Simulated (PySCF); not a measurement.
Gas-phase reaction: 4 ethylsilane + C4H8 (isobutene) → 4 (CH3)3Si + 2 H2

Method: PySCF energies plus ideal-gas RRHO corrections (1 bar). † marks an energy on the PBE0/def2-TZVP geometry and frequencies. CCSD(T) freezes the core. Open shells (unrestricted): (CH3)3Si (multiplicity 2); the rest are closed-shell singlets. (CH3)3Si: computed as isolated molecules; such fragments, hydroxides, amides, oligomers or adducts are transient or little studied in the gas. CCSD(T) isn't extrapolated to the basis-set limit.

PBE0/def2-SVP† gives ΔH°(298 K) = 282 kJ.

Task: What do CCSD(T)/def2-SVP†, ωB97M-V/def2-TZVP†, LDA/def2-TZVP† give?

Result: CCSD(T)/def2-SVP†: 361 kJ; ωB97M-V/def2-TZVP†: 287 kJ; LDA/def2-TZVP†: 280 kJ. For scale, ΔH°(298 K) is 282 kJ at this level, 287 kJ at ωB97M-V/def2-TZVP†, and runs from 185 to 893 kJ over the 19 levels computed.
